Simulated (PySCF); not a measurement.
Gas-phase reaction: GeH3 + NH + GeF4 ⇌ 2 GeH2F2 + N

Computed with PySCF (xtb for GFN2) and rigid-rotor harmonic-oscillator thermochemistry at 1 bar. † marks an energy on the PBE0/def2-TZVP geometry and frequencies; other levels use their own. Open shells (unrestricted): GeH3 (multiplicity 2), NH (multiplicity 3), N (multiplicity 4); the rest are closed-shell singlets. GFN2 has no spin-polarisation term. B3LYP is the form with VWN-RPA correlation. Ge: all electrons, no relativistic terms. GeH3, GeH2F2: computed as isolated molecules; such fragments, hydroxides, amides, oligomers or adducts are transient or little studied in the gas. The harmonic model lacks anharmonicity and excited electronic states, which grow with temperature; levels with a mode under 35 cm⁻¹ are left out.

ΔH° and ΔS° at 298 K: B3LYP/def2-TZVP† -19 kJ, -6 J/K; BLYP/def2-TZVP† -9 kJ, -6 J/K; GFN2-xTB -20 kJ, -9 J/K; HF/def2-TZVP† -83 kJ, -6 J/K; PBE/def2-TZVP† -1 kJ, -6 J/K.

With the heat capacities included, give log10 K (1 bar) at 600, 800, 1400, 1600, 2000 K from B3LYP/def2-TZVP†, BLYP/def2-TZVP†, GFN2-xTB, HF/def2-TZVP†, PBE/def2-TZVP†.


```
T (K)  B3LYP/def2-TZVP†  BLYP/def2-TZVP†  GFN2-xTB  HF/def2-TZVP†  PBE/def2-TZVP†
-----  ----------------  ---------------  --------  -------------  --------------
600                 1.2              0.4       1.3            6.9            -0.2
800                 0.8              0.2       0.9            5.1            -0.3
1400                0.4              0.0       0.4            2.8            -0.3
1600                0.3              0.0       0.4            2.4            -0.3
2000                0.2              0.0       0.3            1.9            -0.2
```
